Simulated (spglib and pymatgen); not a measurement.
NiAgO$_{2}$ in P6₃/mmc

```cif
data_Ag2Ni2O4
_chemical_formula_sum 'Ni2 Ag2 O4'
_space_group_name_H-M_alt 'P63/mmc'
_space_group_IT_number 194
_space_group_name_Hall '-P 6c 2c'
_cell_length_a 2.99916
_cell_length_b 2.99916
_cell_length_c 12.31513
_cell_angle_alpha 90.000
_cell_angle_beta 90.000
_cell_angle_gamma 120.000
loop_
_atom_site_label
_atom_site_type_symbol
_atom_site_symmetry_multiplicity
_atom_site_Wyckoff_symbol
_atom_site_fract_x
_atom_site_fract_y
_atom_site_fract_z
_atom_site_occupancy
Ni1 Ni 2 a 0.00000 0.00000 0.00000 1
Ag1 Ag 2 c 0.33333 0.66667 0.25000 1
O1 O 4 f 0.33333 0.66667 0.08194 1
```

Q: Describe the stacking of atomic layers parallel to (001) and the surface mesh of an ideal cut.

A: Surface mesh 2.999 Å × 2.999 Å, angle 120.0°, area 7.79 Å². The stacking repeats (up to a lateral shift) every 12.315 Å. Layers (atoms within 0.1 Å grouped), per mesh:

```
layer  height (Å)  atoms  gap to next (Å)
-----  ----------  -----  ---------------
1            0.00     Ag             2.07
2            2.07      O             1.01
3            3.08     Ni             1.01
4            4.09      O             2.07
5            6.16     Ag             2.07
6            8.23      O             1.01
7            9.24     Ni             1.01
8           10.25      O             2.07
```

The structure is the DFT-relaxed one (GGA, GGA+U or r2SCAN) of Materials Project entry mp-19284. Analysis: spglib and pymatgen, 0.01 Å.
